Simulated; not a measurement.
## How a calculation on Mn3GaN (Pm-3m, 5 atoms in the cell) responds to its settings

```
Mn3GaN
1.0
    3.99523     0.00000     0.00000
    0.00000     3.99523     0.00000
    0.00000     0.00000     3.99523
Mn Ga N
3 1 1
Direct
  0.50000   0.50000   0.00000
  0.00000   0.50000   0.50000
  0.50000   0.00000   0.50000
  0.00000   0.00000   0.00000
  0.50000   0.50000   0.50000
```
Moments meant for the start (each program seeds them in its own way; μB, in the order of the atoms Mn Mn Mn Ga N): 4.0 4.0 4.0 0.0 0.0.

Base run A: PBEsol, default PAW files made with PBE, self-consistent single point.

Its settings: kpoints.mp_grid.grid = 7 7 7; hamiltonian.xc = pbesol; hamiltonian.pseudopotentials = {kind: paw} (the program's default PAW files); magnetization.spin_polarized = true; scf.occupations.method = gaussian; scf.occupations.width = 0.0037 Ry.

The starting cell comes from a database of computed structures (which also holds hypothetical and non-ambient phases and stackings), without a prior relaxation at this level. The magnetic order is the one reached from the typed start; others were not searched systematically. The program warned that, by what it read of turns of the moments, another magnetic order lies lower. In the base run, with a pressure of about -17 GPa the cell is away from its equilibrium volume at this level. The program's pressure includes its estimate of the finite-basis (Pulay) stress.

ΔF is the free energy per atom less that of run A. 

Runs:
- B: scf.algorithm: default → direct_min
- C: scf.eigensolver.kind: default (the program chose band_cg) → davidson
- D: basis.precision: default → f64
- E: scf.self_checks: default → high

```json
[
 {"run": "A", "ΔF (meV/atom)": "0.00", "pressure (GPa)": "-16.82", "size of the net moment (μB/atom)": "1.70", "iterations": "17"},
 {"run": "B", "ΔF (meV/atom)": "0.00", "pressure (GPa)": "-16.82", "size of the net moment (μB/atom)": "1.70", "iterations": "15"},
 {"run": "C", "ΔF (meV/atom)": "0.00", "pressure (GPa)": "-16.82", "size of the net moment (μB/atom)": "1.70", "iterations": "17"},
 {"run": "D", "ΔF (meV/atom)": "0.00", "pressure (GPa)": "-16.82", "size of the net moment (μB/atom)": "1.70", "iterations": "17"},
 {"run": "E", "ΔF (meV/atom)": "0.00", "pressure (GPa)": "-16.82", "size of the net moment (μB/atom)": "1.70", "iterations": "17"}
]
```

Runs B, C, D, E gave the same state as A (within 1 meV/atom and 0.1 μB a site).

Keys are those of the program.
